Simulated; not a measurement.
DFT, PBE, plane waves, the program's default PAW files: Cs2ZrI6, atoms displaced (from the phase in space group 225, mp-1206511) (ZrI6Cs2), 9 atoms. Basis and mesh were picked for this test and aren't claimed converged.

```
Quantity                                                 Result
------------------------------  -------------------------------
cell                            8.33, 8.33, 8.33 Å; 60, 60, 60°
distance to the nearest atom                     2.78 to 4.10 Å
task                                               single point
k mesh                                                    4×4×4
hamiltonian.xc                                              pbe
kind of files                                               paw
scf.occupations.method                              fermi_dirac
scf.occupations.width                                   0.05 eV
output.forces                                              true
binding of workers (--pin)                                  off
k-point pools (--kpoint-pools)                                1
memory maximum (--max-ram)                                 8GiB
accuracy                                       medium (default)
basis.precision                                  auto (default)
basis.xc_grid                                       2 (default)
scf.mixing.algorithm                             auto (default)
scf.mixing.preconditioner                        auto (default)
scf.convergence.dr2_threshold             4.09293e-07 (default)
scf.lower_state_search                          light (default)
k-points after symmetry                                      36
bands at the start                                           75
electrons                                                   132
plane waves at Γ                                           7943
cutoff (eV)                                                 420
FFT grid                                               60×60×60
symmetry operations                                           1
```

One run each.

All on 4 threads. Base settings, kept where nothing else is said: scf.eigensolver.kind = auto (default), scf.eigensolver.mixed_precision = false (default), scf.eigensolver.cushion = auto (default), scf.eigensolver.full_accuracy = false (default), scf.algorithm = auto (default) (scf.eigensolver.max_subspace_factor, scf.eigensolver.real_solve not set). The settings tried:
- scf.eigensolver.mixed_precision = true
- scf.eigensolver.kind = davidson, scf.eigensolver.mixed_precision = true
- the base settings
- scf.eigensolver.kind = davidson
- scf.eigensolver.kind = davidson, scf.eigensolver.max_subspace_factor = 6
- scf.eigensolver.kind = davidson, scf.eigensolver.cushion = true
- scf.eigensolver.kind = davidson, scf.eigensolver.max_subspace_factor = 2
- scf.algorithm = direct_min
- scf.algorithm = density_mixing
- scf.eigensolver.full_accuracy = true
- scf.eigensolver.real_solve = false

Problem. Name the extremes by applications of H to a band: fewest, most, and any that don't converge.

Solution. Fewest applications of H to a band, with those close behind: scf.eigensolver.real_solve = false (45465); the base settings (46177); scf.algorithm = density_mixing (46177). Most among those that reach the base run's result: scf.algorithm = direct_min (150139). All converged.

```
setting                                                                   applications of H to a band  SCF iterations (all cycles of the run, searches included)        end
------------------------------------------------------------------------  ---------------------------  ---------------------------------------------------------  ---------
scf.eigensolver.real_solve = false                                                              45465                                                          6  converged
the base settings                                                                               46177                                                          7  converged
scf.algorithm = density_mixing                                                                  46177                                                          7  converged
scf.eigensolver.kind = davidson, scf.eigensolver.max_subspace_factor = 6                        58901                                                          6  converged
scf.eigensolver.kind = davidson, scf.eigensolver.mixed_precision = true                         59199                                                          6  converged
scf.eigensolver.mixed_precision = true                                                          59199                                                          6  converged
scf.eigensolver.kind = davidson                                                                 59401                                                          6  converged
scf.eigensolver.kind = davidson, scf.eigensolver.cushion = true                                 63960                                                          6  converged
scf.eigensolver.kind = davidson, scf.eigensolver.max_subspace_factor = 2                        70182                                                          6  converged
scf.eigensolver.full_accuracy = true                                                            91680                                                          6  converged
scf.algorithm = direct_min                                                                     150139                                                          6  converged
```

An iteration's cost differs between solvers, so these counts don't give the time.

Keys are those of the program.
